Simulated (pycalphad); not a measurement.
Effect of Cu content in Ni-Cu

Computed with pycalphad from the COST 507 light-alloy database (1999), at 1 atm. The database dates from 1999; later assessments differ in places, in temperatures and in the compounds included. Phase fractions are per mole of atoms. Kinetics are ignored, which matters at the lower temperatures.

```tsv
alloy	liquidus (°C)	first solid	solidus (°C)	phases at 352 °C
Ni-0.61Cu (at.%)	1453	fcc	1453	fcc 1.00
Ni-1.83Cu (at.%)	?	fcc	?	fcc 1.00
Ni-2.44Cu (at.%)	1448	fcc	1446	fcc 1.00
Ni-3.66Cu (at.%)	1444	fcc	1441	fcc 1.00
```

Q: Complete the blanks.

A: 
- Ni-1.83Cu (at.%), liquidus (°C): 1450
- Ni-1.83Cu (at.%), solidus (°C): 1448
